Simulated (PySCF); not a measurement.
Gas-phase reaction: SnH2 + 2 HF = SnH4 + 2 F

Computed with PySCF and rigid-rotor harmonic-oscillator thermochemistry at 1 bar. † marks an energy on the PBE0/def2-TZVP geometry and frequencies. Open shells (unrestricted): F (multiplicity 2, electronic degeneracy 6); the rest are closed-shell singlets. Spin-orbit splitting is ignored; it lowers the true energy and changes the entropy of F. B3LYP is the form with VWN-RPA correlation. Sn: scalar-relativistic def2 core potential, no spin-orbit coupling. SnH2: computed as isolated molecules; such fragments, hydroxides, amides, oligomers or adducts are transient or little studied in the gas. The harmonic model lacks anharmonicity and excited electronic states, which grow with temperature; levels with a mode under 35 cm⁻¹ are left out.

ΔH° and ΔS° at 298 K: B3LYP/def2-TZVP† 597 kJ, -27 J/K; BLYP/def2-TZVP† 629 kJ, -27 J/K; HF/def2-TZVP† 342 kJ, -27 J/K.

**Question.** With the heat capacities included, give log10 K (1 bar) at 500, 600, 1800, 2000, 2500 K from B3LYP/def2-TZVP†, BLYP/def2-TZVP†, HF/def2-TZVP†.

**Answer.** 
| T (K) | B3LYP/def2-TZVP† | BLYP/def2-TZVP† | HF/def2-TZVP† |
|---|---|---|---|
| 500 | -63.8 | -67.2 | -37.2 |
| 600 | -53.4 | -56.2 | -31.2 |
| 1800 | -18.2 | -19.2 | -10.8 |
| 2000 | -16.4 | -17.3 | -9.8 |
| 2500 | -13.1 | -13.8 | -7.8 |
